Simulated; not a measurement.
Energy from pressure between two volumes: CaO (I4mm, 2 atoms in the cell)

```
CELL_PARAMETERS angstrom
      0.00000     2.41222     2.41222
      2.41222     0.00000     2.41222
      2.41222     2.41222     0.00000
ATOMIC_POSITIONS crystal
  Ca 0.01036 0.01036 0.98964
  O  0.50000 0.50000 0.50000
```

Computed with PBE (plane waves, PAW).

Settings: basis.ecutwfc = 1010 eV; kpoints.mp_grid.grid = 9 9 9; hamiltonian.xc = pbe; hamiltonian.pseudopotentials = {kind: paw} (the program's default PAW files); scf.occupations.method = fermi_dirac; scf.occupations.width = 0.02 eV. This cutoff ends a ladder whose last two steps agree within 1 meV/atom.

The second cell is the first with its lattice scaled by 0.98, at the same fractional positions.

The starting cell has typed, rounded lattice constants, without a prior relaxation at this level. Its lattice was rescaled by up to half a per cent. One atom was moved a little off its site on purpose. The program's pressure includes its estimate of the finite-basis (Pulay) stress.

| cell | volume (Å³/atom) | pressure (GPa) | F less the first cell's (meV/atom) |
|---|---|---|---|
| first | 14.0362 | 0.53 | 0.00 |
| second | 13.2107 | 7.94 | ? |

Task: Estimate the energy of the second cell from the pressures, and the bulk modulus between the two volumes.

Result: With P = −dF/dV, the trapezoid gives ΔF ≈ −(P₁ + P₂)/2 · ΔV = −(4.235 GPa) · (-0.8255 Å³) = 21.82 meV/atom (1 eV/Å³ = 160.22 GPa). The modulus at fixed fractional positions is B = −ΔP/Δln V = 122 GPa, a mean over the interval; zero pressure lies outside it, so this is not the modulus at equilibrium. P(V) is curved, so the trapezoid lies high by about |ΔV|³·B·(1 + B′)/(12·V̄²) = 0.96 meV/atom for an assumed B′ = 4, which leaves 20.86 meV/atom. The runs gave 20.82 meV/atom, a miss of 0.04 meV/atom. Cases were kept where this miss is small, so the page shows the method and is no test of it.

Left out of this page: 15 runs of the series outside the window shown, repeating another row's setting, or not comparable.

Keys are those of the program.
